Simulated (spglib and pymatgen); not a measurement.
Simulated powder pattern, Cu Kα, λ = 1.54184 Å (kinematic, ideal powder, no thermal factors, no anomalous dispersion; the 14 strongest lines at most, above 1 %, up to 2θ = 90°):

```tsv
2θ (°)	I/Imax (%)
23.91	64
24.73	30
27.71	85
34.67	38
36.91	100
39.58	19
43.05	18
46.77	26
48.94	16
52.40	30
57.17	24
58.37	33
74.52	21
82.27	13
```

Problem. Pick the candidate that matches the pattern.
A. Y3Ni19B10, C2/m (No. 12), a = 13.1355 Å, b = 8.7021 Å, c = 5.7709 Å, α = γ = 90.00°, β = 91.26°
B. Cr2(NiB2)3, Amm2 (No. 38), a = 2.9421 Å, b = 2.9586 Å, c = 20.1290 Å, α = β = γ = 90.00°
C. Ho5NiSb2, Pnma (No. 62), a = 12.0838 Å, b = 8.6924 Å, c = 7.9078 Å, α = β = γ = 90.00°
D. Ho4NiB14, P4/mnc (No. 128), a = b = 7.1996 Å, c = 7.4440 Å, α = β = γ = 90.00°

Solution. D, Ho4NiB14, P4/mnc (No. 128), a = b = 7.1996 Å, c = 7.4440 Å, α = β = γ = 90.00°

Other candidates: Ho5NiSb2, DFT-relaxed, Materials Project mp-640383; Y3Ni19B10, DFT-relaxed, Materials Project mp-1199550; Cr2(NiB2)3, DFT-relaxed, Materials Project mp-1226092.

Coordinates from mp-505720 of the Materials Project (computed, not measured). By spglib and pymatgen, symprec 0.01 Å.
